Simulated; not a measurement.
Excitons in B2O3 (P3_121).

```
B O
1.0
     4.33580    0.00000    0.00000
    -2.16790    3.75491    0.00000
     0.00000    0.00000    8.33970
B O
6 9
Direct
  0.39540 0.22990 0.22440
  0.77010 0.16550 0.55773
  0.83450 0.60460 0.89107
  0.22990 0.39540 0.77560
  0.16550 0.77010 0.44227
  0.60460 0.83450 0.10893
  0.60090 0.14770 0.12820
  0.85230 0.45320 0.46153
  0.54680 0.39910 0.79487
  0.14770 0.60090 0.87180
  0.45320 0.85230 0.53847
  0.39910 0.54680 0.20513
  0.16070 0.00000 0.33333
  0.00000 0.16070 0.66667
  0.83930 0.83930 0.00000
```

The cell and positions come from the Crystallography Open Database and are kept as given unless a step says otherwise.

A Bethe-Salpeter run (LDA orbitals; 6×6×2 mesh, bands v13 to c9, scissors 3.144 eV, screening to 150 eV, broadening 0.15 eV) has a direct gap of 9.70 eV among its transition levels and RPA ε∞ of 2.76 and 2.82.

**Question.** Predict the lowest singlet and triplet excitons.

The lowest singlet lies at 7.799 eV, 1.902 eV below the direct gap of 9.701 eV; it is dark (under 2 % of the strongest listed), and the first strong state is at 7.822 eV. The lowest triplet lies 149 meV below the lowest singlet, which need not be its partner. Averaged over the axes and within the window, the tallest peak of ε₂ lies at 10.1 eV without the electron-hole interaction and at 7.9 eV with it (not always the same feature), and its height goes from 3.1 to 6.9; the share of the area under ε₂ that lies below the direct gap goes from 5 % (broadening alone) to 52 %. One cell of this mesh carries a screened Coulomb term of about 0.68 eV (Madelung constant of a cube times e² over ε∞ and the supercell's size, a rough estimate for this lattice), and the binding is 2.8 times that, so the term does not set it; only a second mesh can show it settled.

Limits: static screening, a rigid shift from a G0W0 run not at the basis limit; coarse k mesh.

Cost of the run (G0W0 and BSE, LDA, B2O3, 15 atoms, k-mesh 6×6×2, cutoff 420 eV, 220 empty bands, screening cutoff 150 eV, plasmon pole): 38 s of wall time on 1 × NVIDIA H100 80GB HBM3 (shared by up to 6 runs) with 3 threads of AMD EPYC 7R13 (Zen 3), shared host.

[Paths, hosts, dates, memory and timing lines, banners, echoed tables and standing remarks are left out of the program output.]

[Logs are printed without paths, hosts, clocks, repeated set-up lines and the standing remarks that a program may print on its own settings, such as how far it seeks lower states.]

[Runs of the session that timed out or met a known fault of the program may be left out.]

[Cells called generated may have been cut or substituted from an entry of the Crystallography Open Database or the Materials Project.]

[Hosts, paths, dates, database ids (printed as entryN), source tags and the programs' standing remarks are cut or masked in the printed files.]
